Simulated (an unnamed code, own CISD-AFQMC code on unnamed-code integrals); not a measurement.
CH4Si, SMILES `C[SiH]` (charge 0, multiplicity 1).

Cartesian coordinates (Å):
SMILES: C[SiH]
```xyz
6

C     -0.5234    -0.0780    -0.0423
Si     1.2502    -0.7292    -0.2556
H     -1.2895    -0.7940    -0.3395
H     -0.6548     0.8437    -0.6222
H     -0.6905     0.2056     1.0042
H      1.9079     0.5519     0.2554
```
Charge 0, multiplicity 1.

Frozen-core energies in cc-pVDZ from the unnamed code at a geometry from B3LYP-D3(BJ)/def2-TZVP; the HF reference has <S^2> = 0.00 (restricted, and unstable towards unrestricted orbitals) and the T1 diagnostic is 0.012.

```
level    energy (Ha)
-------  -----------
HF        -329.06616
MP2       -329.29855
CCSD      -329.33819
CCSD(T)   -329.34539
```

Estimate the energies of CCSDT, CCSDT(Q), phaseless AFQMC, CISD trial (own CISD-AFQMC code on the unnamed code integrals; ±0.39 mHa) and CCSDTQ, and give each level's difference from CCSDTQ.


```json
[
 {"level": "MP2", "energy (Ha)": "-329.29855", "difference from CCSDTQ (mHa)": "48.15"},
 {"level": "CCSD", "energy (Ha)": "-329.33819", "difference from CCSDTQ (mHa)": "8.51"},
 {"level": "CCSD(T)", "energy (Ha)": "-329.34539", "difference from CCSDTQ (mHa)": "1.31"},
 {"level": "CCSDT", "energy (Ha)": "-329.34629", "difference from CCSDTQ (mHa)": "0.42"},
 {"level": "CCSDT(Q)", "energy (Ha)": "-329.34669", "difference from CCSDTQ (mHa)": "0.01"},
 {"level": "phaseless AFQMC, CISD trial (own CISD-AFQMC code on the unnamed code integrals; ±0.39 mHa)", "energy (Ha)": "-329.34636", "difference from CCSDTQ (mHa)": "0.34"},
 {"level": "CCSDTQ", "energy (Ha)": "-329.34670", "difference from CCSDTQ (mHa)": "0.00"}
]
```
